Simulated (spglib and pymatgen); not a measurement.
An unreduced description of a crystal follows.

```cif
data_Bi2In4
_chemical_formula_sum 'Bi2 In4'
_space_group_name_H-M_alt 'P 1'
_space_group_IT_number 1
_cell_length_a 5.55919
_cell_length_b 8.55946
_cell_length_c 5.55919
_cell_angle_alpha 108.950
_cell_angle_beta 60.000
_cell_angle_gamma 130.502
loop_
_space_group_symop_operation_xyz
  'x, y, z'
loop_
_atom_site_label
_atom_site_type_symbol
_atom_site_fract_x
_atom_site_fract_y
_atom_site_fract_z
_atom_site_occupancy
Bi1 Bi 0.87377 0.30471 0.52003 1
Bi2 Bi 0.70710 0.80471 0.85336 1
In1 In 0.29044 0.05471 0.18669 1
In2 In 0.37377 0.80471 0.52003 1
In3 In 0.79044 0.55471 0.18669 1
In4 In 0.20710 0.30471 0.85336 1
```

Question: What is the symmetry of this crystal? Give space group, standard cell and sites.

Answer: Hexagonal, point group 6/mmm, Pearson symbol hP6; the primitive cell holds 6 atoms. Sites, in one of the equivalent choices of origin:

Space group P6₃/mmc (No. 194); a = 5.5592 Å, b = 5.5592 Å, c = 6.5084 Å, α = 90.00°, β = 90.00°, γ = 120.00°

```json
[
 {"atom": "In", "site": "2a", "symmetry": "-3m.", "x": "0.0000", "y": "0.0000", "z": "0.0000"},
 {"atom": "In", "site": "2d", "symmetry": "-6m2", "x": "0.6667", "y": "0.3333", "z": "0.2500"},
 {"atom": "Bi", "site": "2c", "symmetry": "-6m2", "x": "0.3333", "y": "0.6667", "z": "0.2500"}
]
```

The structure is the DFT-relaxed one (GGA, GGA+U or r2SCAN) of Materials Project entry mp-23188. Analysis: spglib and pymatgen, 0.01 Å.
